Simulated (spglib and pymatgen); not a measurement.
Tb$_{6}$Mn$_{23}$: cubic, a = 12.0587 Å, b = 12.0587 Å, c = 12.0587 Å, α = 90.00°, β = 90.00°, γ = 90.00°.

Compute d for (313) and (320) and their interplanar angle.

d(313) = 2.766 Å, d(320) = 3.344 Å, angle between normals 45.6°; both lie in the zone [-2 3 1].

Give the spacings of the planes (2 -2 3) and (3 -1 2) and the angle between them.

d(2 -2 3) = 2.925 Å, d(3 -1 2) = 3.223 Å, angle between normals 24.8°; both lie in the zone [-1 5 4].

Give the spacings of the planes (-2 3 -1) and (2 1 -1) and the angle between them.

d(-2 3 -1) = 3.223 Å, d(2 1 -1) = 4.923 Å, angle between normals 90.0°; both lie in the zone [-1 -2 -4].

The structure is the DFT-relaxed one (GGA, GGA+U or r2SCAN) of Materials Project entry mp-1192517. By spglib and pymatgen, symprec 0.01 Å.
